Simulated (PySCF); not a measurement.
Gas-phase reaction: 3 Cl2 + C4H6 (butadiene) = 2 CH3CCl3

Computed with PySCF and rigid-rotor harmonic-oscillator thermochemistry at 1 bar. † marks an energy on the PBE0/def2-TZVP geometry and frequencies; other levels use their own. CCSD(T) freezes the core. 6-31G* has spherical d functions here. All species are closed-shell singlets. CCSD(T) isn't extrapolated to the basis-set limit.

CCSD(T)/def2-SVP† gives ΔH°(298 K) = -449 kJ.

**Question.** What do HF/6-31G*, HF/def2-TZVP†, PBE0/def2-TZVP give?

**Answer.** HF/6-31G*: -414 kJ; HF/def2-TZVP†: -337 kJ; PBE0/def2-TZVP: -403 kJ. For scale, ΔH°(298 K) is -449 kJ at this level, -412 kJ at ωB97M-V/def2-TZVP†, and runs from -512 to -285 kJ over the 20 levels computed.
